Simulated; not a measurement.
A run for the program: R-CCSD(T)/aug-cc-pV(D+d)Z on CH4O (SMILES CO) with ghost functions, monomers drawn apart or pushed together. Files ending in .json are basis or fitting sets from the Basis Set Exchange.

Input for the program:
```yaml
crystal:
  periodic: [false, false, false]
  atoms:
    - {symbol: C, position_ang: [-0.11545663, 0.35262331, 6.37284789]}
    - {symbol: O, position_ang: [0.54988223, -0.71904489, 5.72875321]}
    - {symbol: H, position_ang: [0.29964550, 1.32847624, 6.09272896]}
    - {symbol: H, position_ang: [0.02211165, 0.21952040, 7.44576021]}
    - {symbol: H, position_ang: [-1.19221676, 0.35942053, 6.16392239]}
    - {symbol: H, position_ang: [0.43140645, -0.61528002, 4.77470532]}
basis:
  gaussian:
    orbitals: aug-cc-pV_D+d_Z.json
    ghost_atoms:
      - {symbol: P, position_ang: [-0.42108893, 0.09915335, 0.32329410]}
      - {symbol: H, position_ang: [-1.76833020, 0.27508622, -0.07530665]}
      - {symbol: H, position_ang: [0.04392685, 1.26213549, -0.33703987]}
      - {symbol: H, position_ang: [-0.10115454, -0.77226859, -0.74561368]}
magnetization: {spin_polarized: false}
correlation: {method: ccsd_t, electrons: outside_noble_gas}
scf: {lower_state_search: off}
```

It printed:

```
Functional definition: HF
[...]
these checks for a lower state are left out or cut short: stability, starts, cluster_reference, orbital_swaps, neighbouring_geometries, increment
integrals: 0.30 GiB planned
1220 factors; integrals over basis functions are off by at most 1.1e-3 eV
mean field: 0.27 GiB planned
mean field evaluation 1: about -3129.0674 eV, gradient 3.0e1 eV
mean field evaluation 2: about -3129.0676 eV, gradient 3.0e1 eV
mean field evaluation 4: about -3130.9559 eV, gradient 2.7e0 eV
mean field evaluation 8: about -3130.9773 eV, gradient 1.1e-4 eV
mean field -3130.97731721 eV, -115.0612941549 hartree, gradient 1.1e-6 eV, S^2 0.000000; 0 other end points of the search recorded, 0 dependent functions left out
2 core orbitals not correlated
reference -3130.97731721 eV, -115.0612941549 hartree; 7, 7 occupied and 132, 132 virtual orbitals, 1220 factors
second order -9.80626656 eV of doubles, -0.00000000 eV of singles
coupled cluster: 0.89 GiB planned
cycle   1  -10.13767071 eV  change   -3.3e-1 eV  update   6.8e-2
cycle   2  -10.38126050 eV  change   -2.4e-1 eV  update   1.9e-2
cycle   3  -10.44266866 eV  change   -6.1e-2 eV  update   9.1e-3
cycle   4  -10.44051750 eV  change    2.2e-3 eV  update   1.9e-3
cycle   5  -10.44044627 eV  change    7.1e-5 eV  update   6.8e-4
cycle   6  -10.44068982 eV  change   -2.4e-4 eV  update   2.2e-4
cycle   7  -10.44062414 eV  change    6.6e-5 eV  update   7.6e-5
cycle   8  -10.44059877 eV  change    2.5e-5 eV  update   2.7e-5
cycle   9  -10.44060149 eV  change   -2.7e-6 eV  update   1.0e-5
perturbative correction -0.28479393 eV, -0.0104659840 hartree
Total energy: -3141.70271263 eV, -115.4554451667 hartree
Checks for a lower state left out: stability, starts, cluster_reference, orbital_swaps, neighbouring_geometries, increment
```

Self-consistency was reached.

Cost: about 11 core-seconds (a rough figure).
